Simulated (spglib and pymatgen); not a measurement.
## SmH₃ in P-3c1

Space group P-3c1 (No. 165); a = 6.539 Å, b = 6.539 Å, c = 6.806 Å, α = 90.00°, β = 90.00°, γ = 120.00°

```
atom  site  symmetry       x       y       z
----  ----  --------  ------  ------  ------
Sm      6f       .2.  0.3369  0.3369  0.7500
H      12g         1  0.3504  0.3208  0.0916
H       2a       32.  0.0000  0.0000  0.2500
H       4d       3..  0.3333  0.6667  0.1846
```

The cell is strained by -2 % along [110]; perpendicular directions and fractional coordinates are kept.

Question: What space group results, and how do the sites split?

Answer: Monoclinic, point group 2/m (order 4, from 12), Pearson symbol mS48. (No energy is implied.) Sites in one of the equivalent settings:

Space group C2/c (No. 15); a = 11.327 Å, b = 6.409 Å, c = 6.806 Å, α = 90.00°, β = 90.00°, γ = 90.00°

```json
[
 {"atom": "Sm", "site": "8f", "symmetry": "1", "x": "0.3315", "y": "0.3315", "z": "0.2500"},
 {"atom": "Sm", "site": "4e", "symmetry": "2", "x": "0.0000", "y": "0.3369", "z": "0.2500"},
 {"atom": "H", "site": "8f", "symmetry": "1", "x": "0.1752", "y": "0.1456", "z": "0.4084"},
 {"atom": "H", "site": "8f", "symmetry": "1", "x": "0.1604", "y": "0.1900", "z": "0.0916"},
 {"atom": "H", "site": "8f", "symmetry": "1", "x": "0.0148", "y": "0.6644", "z": "0.0916"},
 {"atom": "H", "site": "4e", "symmetry": "2", "x": "0.0000", "y": "0.0000", "z": "0.2500"},
 {"atom": "H", "site": "8f", "symmetry": "1", "x": "0.3333", "y": "0.0000", "z": "0.1846"}
]
```

Structure: Materials Project mp-1192065, relaxed with DFT. (spglib and pymatgen; tolerance 0.01 Å.)
